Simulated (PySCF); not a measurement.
Precursor series W F-CH3. Isolated molecules, 0 K electronic values unless said otherwise. One relaxed conformer stands for each flexible species; it need not be the lowest.

The HOMO–LUMO gap from two functionals at the same geometries (r2SCAN-D4/def2-SVP), both in PySCF: PBE-D3(BJ)/def2-TZVP and TPSSh-D3(BJ)/def2-TZVP. 

```csv
species,PBE-D3(BJ)/def2-TZVP (eV)
0 of 6 F replaced by CH3 ([W(F)6]),5.39
1 of 6 F replaced by CH3,3.40
5 of 6 F replaced by CH3 ([W(F)(CH3)5]),2.94
6 of 6 F replaced by CH3 ([W(CH3)6]),2.89
```

### Question
What does TPSSh-D3(BJ)/def2-TZVP give for each?

### Answer

- 0 of 6 F replaced by CH3 ([W(F)6]): 6.58
- 1 of 6 F replaced by CH3: 4.40
- 5 of 6 F replaced by CH3 ([W(F)(CH3)5]): 3.95
- 6 of 6 F replaced by CH3 ([W(CH3)6]): 3.87
Over these rows, drawn at random from the members with no instability flagged (it was tested for open shells, ions and some series alone), PBE minus TPSSh-D3(BJ): mean -1.04 eV, from -1.19 eV to -0.97 eV.
